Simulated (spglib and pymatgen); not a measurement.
Space group P-1 (No. 2); a = 5.8681 Å, b = 5.9898 Å, c = 8.3358 Å, α = 88.40°, β = 79.04°, γ = 60.85°

```csv
atom,site,symmetry,x,y,z
K,2i,1,0.6151,0.2377,0.5837
Li,2i,1,0.3403,0.9994,0.1199
Li,2i,1,0.4026,0.3914,0.0868
Li,2i,1,0.1169,0.3322,0.3884
Li,2i,1,0.9090,0.3959,0.1049
Nb,2i,1,0.1425,0.0626,0.8017
O,2i,1,0.2200,0.7646,0.0320
O,2i,1,0.4810,0.1828,0.2770
O,2i,1,0.2600,0.2440,0.9476
O,2i,1,0.0715,0.2941,0.6346
O,2i,1,0.9782,0.1595,0.2804
```

Task: Do the factor-group analysis of the Γ-point phonons.

Result: Point group -1, 22 atoms in the primitive cell, 66 modes. Γ = 33Ag + 33Au. Acoustic: 3Au. IR active: 30Au. Raman active: 33Ag. Silent: none. (Labels as in phonopy's character tables, standard setting.)

The structure is the DFT-relaxed one (GGA, GGA+U or r2SCAN) of Materials Project entry mp-556902. (spglib and pymatgen; tolerance 0.01 Å.)
